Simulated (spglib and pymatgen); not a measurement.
## CeNiGe in Pnma

Space group Pnma (No. 62); a = 7.2341 Å, b = 4.3173 Å, c = 7.1504 Å, α = β = γ = 90.00°

```
atom  site  symmetry       x       y       z
----  ----  --------  ------  ------  ------
Ce      4c       .m.  0.0144  0.7500  0.2057
Ni      4c       .m.  0.1957  0.2500  0.4205
Ge      4c       .m.  0.3079  0.2500  0.0912
```

Do the factor-group analysis of the Γ-point phonons.

Point group mmm, 12 atoms in the primitive cell, 36 modes. Γ = 6Ag + 3B1g + 6B2g + 3B3g + 3Au + 6B1u + 3B2u + 6B3u. Acoustic: B1u + B2u + B3u. IR active: 5B1u + 2B2u + 5B3u. Raman active: 6Ag + 3B1g + 6B2g + 3B3g. Silent: 3Au. (Labels as in phonopy's character tables, standard setting.)

Structure: Materials Project mp-20616, relaxed with DFT. Worked out with spglib and pymatgen to 0.01 Å.
